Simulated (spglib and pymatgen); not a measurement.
**CuNiSbS3 structure problem**

The cell below is in an arbitrary setting: basis, origin, orientation and order of atoms are not standard.

```
CELL_PARAMETERS angstrom
      0.00000    -7.48768   -12.44463
      0.00000     7.48768     0.00000
      4.89311     0.00000    12.44463
ATOMIC_POSITIONS crystal
  Cu 0.14396 0.19482 0.03414
  Cu 0.19438 0.48306 0.58456
  Cu 0.56948 0.12034 0.08456
  Cu 0.51906 0.30774 0.53414
  Ni 0.86104 0.90235 0.06423
  Ni 0.85240 0.39371 0.05447
  Ni 0.86216 0.66039 0.56423
  Ni 0.85128 0.14951 0.55447
  S  0.58804 0.63519 0.33575
  S  0.23021 0.77091 0.27423
  S  0.23562 0.27616 0.28092
  S  0.12540 0.67255 0.78295
  S  0.03524 0.32763 0.28295
  S  0.91299 0.21183 0.77423
  S  0.80045 0.59929 0.34447
  S  0.48323 0.52393 0.84447
  S  0.67820 0.47059 0.83575
  S  0.79248 0.09148 0.33778
  S  0.47782 0.01836 0.83778
  S  0.92096 0.71996 0.78092
  Sb 0.18113 0.97588 0.50055
  Sb 0.29873 0.84352 0.11815
  Sb 0.53231 0.82706 0.61815
  Sb 0.41471 0.45950 0.00055
```

Problem. Find the space group, the conventional cell and the occupied Wyckoff positions.

Solution. Orthorhombic, point group 222, Pearson symbol oP24; the primitive cell holds 24 atoms. Sites, in one of the equivalent choices of origin:

Space group P2₁2₁2₁ (No. 19); a = 4.893 Å, b = 7.488 Å, c = 12.445 Å, α = β = γ = 90.00°

```tsv
atom	site	symmetry	x	y	z
Cu	4a	1	0.0252	0.8811	0.0625
Ni	4a	1	0.5049	0.1285	0.2494
Sb	4a	1	0.0588	0.8750	0.3668
S	4a	1	0.2784	0.6292	0.0927
S	4a	1	0.2764	0.3774	0.2951
S	4a	1	0.2851	0.1291	0.0914
```

Coordinates from mp-1191203 of the Materials Project (computed, not measured). (spglib and pymatgen; tolerance 0.01 Å.)
